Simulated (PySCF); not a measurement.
Gas-phase reaction: 3 GeHF3 → 2 GeF2 + 4 F + GeH3F

Energies from PySCF (xtb for GFN2), thermal terms from the rigid-rotor harmonic-oscillator model, ideal gas at 1 bar. † marks an energy on the PBE0/def2-TZVP geometry and frequencies; other levels use their own. MP2 freezes the core. Open shells (unrestricted): F (multiplicity 2); the rest are closed-shell singlets. GFN2 has no spin-polarisation term. Spin-orbit splitting is ignored; it lowers the true energy and changes the entropy of F. Ge: all electrons, no relativistic terms. GeHF3: computed as isolated molecules; such fragments, hydroxides, amides, oligomers or adducts are transient or little studied in the gas. MP2 isn't extrapolated to the basis-set limit.

| level | ΔH°(298 K), kJ |
|---|---|
| GFN2-xTB | (withheld) |
| HF/def2-TZVP† | 1238 |
| MP2/def2-SVP† | (withheld) |
| MP2/def2-TZVPP† | (withheld) |
| PBE/def2-SVP | 1737 |
| LDA/def2-TZVP† | 2032 |
| ωB97M-V/def2-TZVP† | 1682 |

Fill in the missing entries.


- GFN2-xTB, ΔH°(298 K), kJ: 1271
- MP2/def2-SVP†, ΔH°(298 K), kJ: 1755
- MP2/def2-TZVPP†, ΔH°(298 K), kJ: 1841
